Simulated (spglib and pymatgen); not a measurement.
**Lu$_{2}$InNi$_{2}$ structure problem**

Given:

```yaml
crystal:
  lattice:
    - [1.91447, -6.99452, 0.00000]
    - [1.91447, 6.99452, 0.00000]
    - [0.00000, 0.00000, 3.53320]
  atoms:
    - { symbol: Lu, position: [0.36011, 0.63989, 0.50000] }
    - { symbol: Lu, position: [0.63989, 0.36011, 0.50000] }
    - { symbol: In, position: [0.00000, 0.00000, 0.00000] }
    - { symbol: Ni, position: [0.19844, 0.80156, 0.00000] }
    - { symbol: Ni, position: [0.80156, 0.19844, 0.00000] }
```

**Question.** Determine the space group and list the independent atoms.

**Answer.** Orthorhombic, point group mmm, Pearson symbol oS10; the primitive cell holds 5 atoms. Sites, in one of the equivalent choices of origin:

Space group Cmmm (No. 65); a = 3.8289 Å, b = 13.9890 Å, c = 3.5332 Å, α = 90.00°, β = 90.00°, γ = 90.00°

```csv
atom,site,symmetry,x,y,z
Lu,4j,m2m,0.5000,0.1399,0.5000
In,2a,mmm,0.0000,0.0000,0.0000
Ni,4i,m2m,0.0000,0.1984,0.0000
```

Coordinates from mp-1068243 of the Materials Project (computed, not measured). Analysis: spglib and pymatgen, 0.01 Å.
